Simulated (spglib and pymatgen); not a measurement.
## Cs3SnPSe7: one structure

This cell was written in a non-standard basis with a shifted origin.

```
Cs3SnPSe7
1.0
    3.18638     7.27752   -12.54230
    0.37282     2.33414    12.54230
    4.18566    -9.61167     0.00000
Cs P Se Sn
6 2 14 2
Direct
  0.83045   0.86556   0.17694
  0.48795   0.70156   0.49364
  0.20125   0.19336   0.92354
  0.54375   0.35736   0.60684
  0.80455   0.21966   0.21964
  0.22715   0.83926   0.88084
  0.29375   0.52936   0.76984
  0.73795   0.52956   0.33064
  0.05755   0.86496   0.51814
  0.96835   0.17966   0.01924
  0.69115   0.64256   0.41684
  0.16995   0.81116   0.47374
  0.42635   0.67636   0.05344
  0.97415   0.19396   0.58234
  0.32795   0.69806   0.69384
  0.70375   0.36086   0.40664
  0.28495   0.77126   0.22424
  0.86175   0.24776   0.62674
  0.74675   0.28766   0.87624
  0.60535   0.38256   0.04704
  0.34055   0.41636   0.68364
  0.06335   0.87926   0.08124
  0.03445   0.68166   0.14534
  0.99725   0.37726   0.95514
```

Problem. Reduce this cell to its standard setting and name the space group.

Solution. Triclinic, point group -1, Pearson symbol aP24; the primitive cell holds 24 atoms. Sites, in one of the equivalent choices of origin:

Space group P-1 (No. 2); a = 7.745 Å, b = 10.249 Å, c = 12.763 Å, α = 79.53°, β = 88.33°, γ = 69.68°

```csv
atom,site,symmetry,x,y,z
Cs,2i,1,0.3306,0.3807,0.5985
Cs,2i,1,0.6267,0.6879,0.0215
Cs,2i,1,0.9434,0.0287,0.2000
Sn,2i,1,0.4049,0.0765,0.3664
P,2i,1,0.2196,0.5583,0.2220
Se,2i,1,0.6740,0.0951,0.4727
Se,2i,1,0.5310,0.0165,0.8023
Se,2i,1,0.0765,0.2694,0.3724
Se,2i,1,0.0321,0.4262,0.2062
Se,2i,1,0.1436,0.6685,0.3565
Se,2i,1,0.1334,0.6913,0.0622
Se,2i,1,0.5032,0.4073,0.2364
```

Coordinates from mp-1191952 of the Materials Project (computed, not measured). (spglib and pymatgen; tolerance 0.01 Å.)
